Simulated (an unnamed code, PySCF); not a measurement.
C₂H₃BO₃, SMILES OB1OCC1=O. Atoms are numbered in the order given.

```xyz
9

O     -1.3230    -1.6012     0.0000
C     -0.4312    -0.7927     0.0000
C      1.1141    -0.9318     0.0000
O      1.2736     0.5213     0.0000
B     -0.0753     0.7977     0.0000
O     -0.6297     2.0237     0.0000
H      1.5508    -1.3852     0.9047
H      1.5508    -1.3852    -0.9047
H     -1.5972     2.0037     0.0000
```

Geometry: TPSSh-D3(BJ)/def2-SVP. The structure was generated by enumeration, and PubChem lists no compound with its InChIKey, so it may never have been made. One conformer was computed; it need not be the lowest.

Two levels are set side by side: PBE-D3(BJ)/def2-SVP (unnamed code) and TPSSh-D3(BJ)/def2-SVP (PySCF). Each level has its own optimised geometry; the coordinates shown are those of the second. Frequencies come from the Hessian of PySCF at each geometry. Differences are taken from unrounded values.

| quantity | TPSSh-D3(BJ) | PBE-D3(BJ) | PBE-D3(BJ) minus TPSSh-D3(BJ) |
|---|---|---|---|
| mean bond length (Å) | 1.305 | 1.311 | 0.006 |
| bond O1–C2 (Å) | 1.204 | 1.209 | 0.005 |
| bond C2–C3 (Å) | 1.552 | 1.557 | 0.005 |
| bond C2–B5 (Å) | 1.630 | 1.637 | 0.007 |
| bond C3–O4 (Å) | 1.462 | 1.464 | 0.002 |
| bond O4–B5 (Å) | 1.377 | 1.385 | 0.008 |
| bond B5–O6 (Å) | 1.346 | 1.351 | 0.005 |
| bond C3–H7 (Å) | 1.102 | 1.112 | 0.009 |
| bond C3–H8 (Å) | 1.102 | 1.112 | 0.009 |
| bond O6–H9 (Å) | 0.968 | 0.973 | 0.005 |
| highest harmonic wavenumber (cm⁻¹) | 3836 | 3768 | -68 |
| mean harmonic wavenumber (cm⁻¹) | 1240 | 1207 | -33 |
| zero-point energy (kcal/mol) | 37.23 | 36.22 | -1.00 |

GGA bonds tend to be longer and softer than those of functionals with exact exchange. Differences between two approximate levels are no errors against the true value.
